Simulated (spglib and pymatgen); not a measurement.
Space group F-43m (No. 216); a = b = c = 6.961 Å, α = β = γ = 90.00°

| atom | site | symmetry | x | y | z |
|---|---|---|---|---|---|
| Lu | 4d | -43m | 0.7500 | 0.7500 | 0.7500 |
| Cd | 4a | -43m | 0.0000 | 0.0000 | 0.0000 |
| Ni | 16e | .3m | 0.3743 | 0.3743 | 0.3743 |

Task: Decompose the zone-centre vibrations into irreducible representations and say which are IR or Raman active.

Result: Point group -43m, 6 atoms in the primitive cell, 18 modes. Γ = A1 + E + T1 + 4T2. Acoustic: T2. IR active: 3T2. Raman active: A1 + E + 3T2. Silent: T1. (Labels as in phonopy's character tables, standard setting.)

Structure: Materials Project mp-1077095, relaxed with DFT. Analysis: spglib and pymatgen, 0.01 Å.
